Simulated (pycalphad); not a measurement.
Source of the numbers: pycalphad with the COST 507 light-alloy database (1999); pressure 1 atm. These are 1990s assessments: newer ones move some temperatures and phases. Phase fractions are per mole of atoms.

Give the equilibrium state of Al-21.28Ta (at.%) at 1370 K.

AL3M_D022, fraction 0.848, with 25.0 Ta at.%; LIQUID, fraction 0.152, with 0.59 Ta at.%.

Give the equilibrium state of Al-21.28Ta (at.%) at 570 K.


```
T = 570.00 K, P = 101325 Pa, N = 1 mol of atoms
G = -45187 J/mol, H = -20667 J/mol, S = 43.02 J/(mol K)  (SER reference)
chemical potentials (J/mol): Al -18615, Ta -143486
phase             fraction      x(Al)      x(Ta)
AL3M_D022           0.8512     0.7500     0.2500
FCC_A1              0.1488     1.0000   1.94e-05
```

Database names, with the compositions (at.%) that they take in these runs: AL3M_D022: Al 75 Ta 25. FCC_A1 is fcc.
